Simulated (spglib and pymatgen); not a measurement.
## PrNiGe: one structure

PrNiGe: orthorhombic, a = 7.2793 Å, b = 4.3500 Å, c = 7.4529 Å, α = 90.00°, β = 90.00°, γ = 90.00°.

Task: Compute d for (132) and (-1 2 1) and their interplanar angle.

Result: d(132) = 1.329 Å, d(-1 2 1) = 2.007 Å, angle between normals 27.0°; both lie in the zone [-1 -3 5].

Task: Give the spacings of the planes (-2 1 3) and (232) and the angle between them.

Result: d(-2 1 3) = 1.856 Å, d(232) = 1.267 Å, angle between normals 63.3°; both lie in the zone [-7 10 -8].

Task: Compute d for (1 -2 3) and (2 -1 0) and their interplanar angle.

Result: d(1 -2 3) = 1.597 Å, d(2 -1 0) = 2.791 Å, angle between normals 50.3°; both lie in the zone [121].

Coordinates from mp-1103115 of the Materials Project (computed, not measured). Worked out with spglib and pymatgen to 0.01 Å.
